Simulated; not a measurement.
C2H3GeN, SMILES `[C-]#[N+][Ge][CH3]` (excited triplet) (charge 0, multiplicity 3). This triplet is an excited state, 1.67 eV above the relaxed singlet at the level frozen-core CCSD(T)/cc-pVDZ // B3LYP-D3(BJ)/def2-TZVP.

These are the program with r2SCAN/cc-pVTZ // B3LYP-D3(BJ)/def2-TZVP values and carry that method's errors.

Input for the program:
```yaml
crystal:
  periodic: [false, false, false]
  atoms:
    - { symbol: C, position_ang: [3.041626, 0.428546, -0.088431] }
    - { symbol: N, position_ang: [2.003957, -0.125341, -0.039757] }
    - { symbol: Ge, position_ang: [0.449476, -1.133123, 0.041631] }
    - { symbol: C, position_ang: [-1.184086, 0.064064, 0.014069] }
    - { symbol: H, position_ang: [-1.150882, 0.608853, -0.926274] }
    - { symbol: H, position_ang: [-1.096565, 0.720666, 0.876342] }
    - { symbol: H, position_ang: [-2.063652, -0.568747, 0.079972] }
basis:
  gaussian: { orbitals: cc-pVTZ }
hamiltonian:
  xc: r2scan
magnetization:
  spin_polarized: true
  initial_magnetization: 2
```

Output:

```
Functional definition: r2SCAN
1040 factors; their error is unknown
mean field evaluation 1: about -60112.7294 eV, gradient 5.6e1 eV
mean field evaluation 2: about -60039.4326 eV, gradient 1.2e2 eV
mean field evaluation 4: about -60117.6180 eV, gradient 3.5e1 eV
mean field evaluation 8: about -60128.0114 eV, gradient 1.4e0 eV
mean field evaluation 16: about -60128.0173 eV, gradient 3.4e-3 eV
mean field -60128.01731734 eV, -2209.6638801783 hartree, gradient 4.8e-5 eV, S^2 2.008046; 0 other end points of the search recorded, 0 dependent functions left out
reference -60128.01733078 eV, -2209.6638806721 hartree; 28, 26 occupied and 147, 149 virtual orbitals, 1040 factors
Total energy: -60128.01733078 eV, -2209.6638806721 hartree
```
